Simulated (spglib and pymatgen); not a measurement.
## Tm3Pt in Pnma

Space group Pnma (No. 62); a = 6.9350 Å, b = 9.4292 Å, c = 6.3700 Å, α = 90.00°, β = 90.00°, γ = 90.00°

```csv
atom,site,symmetry,x,y,z
Tm,8d,1,0.1775,0.0615,0.1824
Tm,4c,.m.,0.0270,0.2500,0.6302
Pt,4c,.m.,0.3878,0.2500,0.4525
```

All Pt atoms are moved by 0.15 Å along [010], the rest is kept.

### Question
Which space group has the crystal after this change?

### Answer
Orthorhombic, point group mm2 (order 4, from 8), Pearson symbol oP16. Geometry alone; nothing is said of energy. Sites in one of the equivalent settings:

Space group Pna2₁ (No. 33); a = 6.935 Å, b = 6.370 Å, c = 9.429 Å, α = β = γ = 90.00°

| atom | site | symmetry | x | y | z |
|---|---|---|---|---|---|
| Tm | 4a | 1 | 0.1775 | 0.1824 | 0.9385 |
| Tm | 4a | 1 | 0.1775 | 0.1824 | 0.5615 |
| Tm | 4a | 1 | 0.4730 | 0.1302 | 0.2500 |
| Pt | 4a | 1 | 0.1122 | 0.9525 | 0.2341 |

The structure is the DFT-relaxed one (GGA, GGA+U or r2SCAN) of Materials Project entry mp-1189442. By spglib and pymatgen, symprec 0.01 Å.
